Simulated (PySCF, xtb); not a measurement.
(2R)-2-fluorobutan-1-ol (C4H9FO), SMILES CC[C@@H](F)CO.

GFN2-xTB (xtb) at its own geometry gives an orbital gap of 11.44 eV and a dipole moment of 1.87 D.

Coordinates come from a ωB97X-D3(BJ)/def2-SVP optimisation. The values are those of a single conformer.

What does HF/def2-TZVP (PySCF) give? (An estimate is asked for; the answer gives what the named calculation found.)

gap 15.51 eV (levels -12.07 and 3.44 eV), dipole 1.62 D.
